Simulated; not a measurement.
A user runs the unnamed code on BeO (P6_3mc, 8 atoms in the cell) and asks whether the run is sound. The aim is a self-consistent single point with DFT, PBE, plane waves, PAW files.

Cell that was meant: a = 2.7143 Å, b = 2.7143 Å, c = 8.8860 Å, α = 90.00°, β = 90.00°, γ = 120.00°.

Part of the input:

Input for the unnamed code:
```yaml
  pseudopotentials: { paw: { folder: ./paw }, kind: paw }
scf:
  occupations: { method: cold, width: 0.1 }
  convergence: { dr2_threshold: 1.0e+00 eV }
output:
  forces: true
  eigenvalues: true
```

Log, with long lists cut:

```
   [... lines left out ...]
Symmetry: 12 space group operations
Space group: P63mc (ITA 186), of the structure as read, at distance tolerance 3.8e-5 Å
k-points: 32 of 363 (time reversal used)
Initial density: superposition of atomic densities (chi_scale 0.1, normalization cell, long waves kept (reshape's long-wave potential 0.00 eV rms))
Initial wavefunctions: pseudopotential atomic-orbital guess
Eigensolver: davidson
Functional: x = pbe(κ = 0.804, μ = 0.2195149727645171), c = pbe(β = 0.06672455060314922)
SCF iter   1: F=—  HF=-2654.728637 eV  |F-HF|=—  |Δ(HF+E_count)|=         —  Δρ=1.23e-1  dr2=7.70e0  ethr=3.10e-3  ⟨swp⟩=6.5  Hψ=4016  notcnv=0  defer=3
all-band conjugate gradients solve this SCF's bands
preconditioner: auto → none
SCF iter   2: F=—  HF=-2652.760552 eV  |F-HF|=—  |Δ(HF+E_count)|=    1.97e0  S|Δr|=    0.00e0  Δρ=3.41e-2  dr2=4.07e-1  ethr=3.10e-3  ⟨swp⟩=2.1  Hψ=1681  notcnv=0  defer=116
   [... lines left out ...]
WARN: F and its Harris–Foulkes estimate disagree by 1.19e-2 eV at the final density (on a DFT+U run the figure also counts the on-site term, by absolute value) …
solved again in the potential of the output density, both published band edges move by more than their bars of 0.0100 and 0.0100 eV — the edges read 5.453 and …
SCF 1 converged in 3 iterations: F = -2652.797280 eV  dr2 = 6.53e-2
Stability not checked (fill_not_monotonic)
Free energy (F): -2652.797280 eV
Internal energy: -2652.797280 eV  (E = F + TS)
E sigma→0 (E₀):  -2652.797280 eV
Fermi energy:    9.148914 eV
--- Forces (eV/Å), atoms counted from 1 ---
  atom   1  Be     0.00000000    -0.00000000     0.15720562
  atom   2  Be     0.00000000     0.00000000     0.15720562
  atom   3  Be     0.00000000    -0.00000000    -0.04693597
  atom   4  Be    -0.00000000     0.00000000    -0.04693597
   [... lines left out ...]
  atom   8  O     -0.00000000    -0.00000000    -0.21669335
--- Stress (GPa, compression-positive) ---
       -2.017654      -0.000000       0.000000
       -0.000000      -2.017654       0.000000
        0.000000       0.000000      -3.658279
  P = ⅓ Tr σ = -2.5645 GPa (-25.645 kbar)
  The stress holds the Pulay correction. Without it, at fixed plane waves, as pw.x and ABINIT print it: P = -3.0461 GPa
```

Q: Is this run sound? If not, what is wrong?

A: The results are close to the sound ones and would serve for rough work. The doubtful point is a convergence threshold that is too loose. A loop that stops early leaves an energy error of second order in the density error, but errors of first order in forces and stress. The run converged in 3 iterations without an error; against the sound input the free energy hardly moves (within 1 meV/atom), the pressure goes from -2.37 to -2.56 GPa, the largest force hardly changes (0.218 to 0.217 eV/Å) and the gap on the mesh goes from 7.292 to 7.251 eV.

An input that runs soundly differs in these lines (not the only fix; some lines may just follow from the change or write a value another way):
```diff
-  convergence: { dr2_threshold: 1.0e+00 eV }
```

With that input, the run converged in 7 iterations: free energy E − TS (on the zero of these files) -2652.8020 eV; top of the valence band (on the code's own zero) 5.58 eV; gap on the k-point mesh 7.29 eV; pressure -2.37 GPa; largest force (vector length) 0.218 eV/Å (DFT, PBE, plane waves, PAW files).

On the sound input: the starting cell was generated: these elements placed on a structure prototype, without a prior relaxation; it need not be a known phase or ordering of this composition. Its lattice was rescaled by a random factor within 2.5 % of one. The unnamed code's pressure includes its estimate of the finite-basis (Pulay) stress. Without the estimate this run gives -2.88 GPa.
